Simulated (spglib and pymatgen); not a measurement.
An unreduced description of a crystal follows.

```xyz
16
Lattice="9.7343 0.0000 0.0000 4.8671 8.4301 -7.5724 0.0000 0.0000 7.5724" Properties=species:S:1:pos:R:3 pbc="T T T"
Bi     9.1523     8.2876    -2.7600
Bi     9.9777     3.1440    -2.7600
Bi     6.1827     3.1440     1.0262
Bi     5.1105     5.0010    -2.7600
Bi     7.0081     8.2876    -6.5462
Bi    11.0498     5.0010     1.0262
Sr    10.4920     8.2876    -6.5462
Sr     8.0802     5.4776    -4.6531
Sr     8.0802     5.4776    -0.8669
Sr     3.2130     2.6675    -0.8669
Sr     4.4407     6.1612     1.0262
Sr     3.2130     2.6675     2.9193
Sr     9.3079     1.9839     1.0262
Sr     5.6684     8.2876    -2.7600
Sr     6.8525     1.9839     4.8124
Sr    11.7196     6.1612    -2.7600
```

Task: Reduce this cell to its standard setting and name the space group.

Result: Hexagonal, point group 6/mmm, Pearson symbol hP16; the primitive cell holds 16 atoms. Sites, in one of the equivalent choices of origin:

Space group P6₃/mcm (No. 193); a = b = 9.734 Å, c = 7.572 Å, α = β = 90.00°, γ = 120.00°

| atom | site | symmetry | x | y | z |
|---|---|---|---|---|---|
| Sr | 4d | 3.2 | 0.3333 | 0.6667 | 0.0000 |
| Sr | 6g | m2m | 0.2522 | 0.2522 | 0.2500 |
| Bi | 6g | m2m | 0.6101 | 0.6101 | 0.2500 |

Structure: Materials Project mp-29620, relaxed with DFT. (spglib and pymatgen; tolerance 0.01 Å.)
